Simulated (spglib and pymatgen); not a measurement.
# Ca3Cu2(BrO2)2 structure problem

```
CELL_PARAMETERS angstrom
     -1.93975     1.93975    11.95900
      1.93975    -1.93975    11.95900
      1.93975     1.93975   -11.95900
ATOMIC_POSITIONS crystal
  Ca 0.86743 0.86743 0.00000
  Ca 0.13257 0.13257 0.00000
  Ca 0.00000 0.00000 0.00000
  Cu 0.56576 0.56576 0.00000
  Cu 0.43424 0.43424 0.00000
  Br 0.69212 0.69212 0.00000
  Br 0.30788 0.30788 0.00000
  O  0.56784 0.06784 0.50000
  O  0.43216 0.93216 0.50000
  O  0.06784 0.56784 0.50000
  O  0.93216 0.43216 0.50000
```

### Question
Write the same structure as an XYZ file.

### Answer

```xyz
11
Lattice="-1.9398 1.9398 11.9590 1.9398 -1.9398 11.9590 1.9398 1.9398 -11.9590" Properties=species:S:1:pos:R:3 pbc="T T T"
Ca     0.0000     0.0000    20.7472
Ca     0.0000     0.0000     3.1708
Ca     0.0000     0.0000     0.0000
Cu     0.0000     0.0000    13.5319
Cu     0.0000     0.0000    10.3862
Br     0.0000     0.0000    16.5541
Br     0.0000     0.0000     7.3639
O      0.0000     1.9398     1.6226
O      1.9398     0.0000    10.3364
O      1.9398     0.0000     1.6226
O      0.0000     1.9398    10.3364
```

Coordinates from mp-545706 of the Materials Project (computed, not measured). Analysis: spglib and pymatgen, 0.01 Å.
